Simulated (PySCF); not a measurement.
Gas-phase reaction: 4 SnI₂ + O₂ ⇌ 2 SnI₄ + 2 SnO

Computed with PySCF and rigid-rotor harmonic-oscillator thermochemistry at 1 bar. † marks an energy on the PBE0/def2-TZVP geometry and frequencies; other levels use their own. MP2 and CCSD(T) freeze the core. Open shells (unrestricted): O₂ (multiplicity 3); the rest are closed-shell singlets. I, Sn: scalar-relativistic def2 core potential, no spin-orbit coupling. MP2 isn't extrapolated to the basis-set limit; its ΔH°(298 K) is -192.7 kJ in def2-SVP and -244.8 kJ in def2-TZVPP. CCSD(T) isn't extrapolated to the basis-set limit. The harmonic model lacks anharmonicity and excited electronic states, which grow with temperature; levels with a mode under 35 cm⁻¹ are left out. Soft modes under 120 cm⁻¹ make the harmonic entropy rough for SnI₂, SnI₄. Warning, large T1 diagnostic: SnO (CCSD(T)/def2-SVP†).

```tsv
level	ΔE electronic, kJ	ΔH°(298 K), kJ	ΔS°(298 K), J/K	ΔG°(1800 K), kJ
BLYP/def2-TZVP†	-33	-28	-225	342
CCSD(T)/def2-SVP†	-106	-101	-225	269
HF/def2-TZVP†	88	92	-225	463
MP2/def2-SVP†	-197	-193	-225	178
MP2/def2-TZVPP†	-249	-245	-225	126
PBE0/def2-QZVP†	-59	-55	-225	316
PBE0/def2-TZVP	-46	-41	-225	329
ωB97X-V/def2-TZVP†	-117	-112	-225	258
```
ΔH° is lowest at MP2/def2-TZVPP† and highest at HF/def2-TZVP†. No reference value is set beside these.
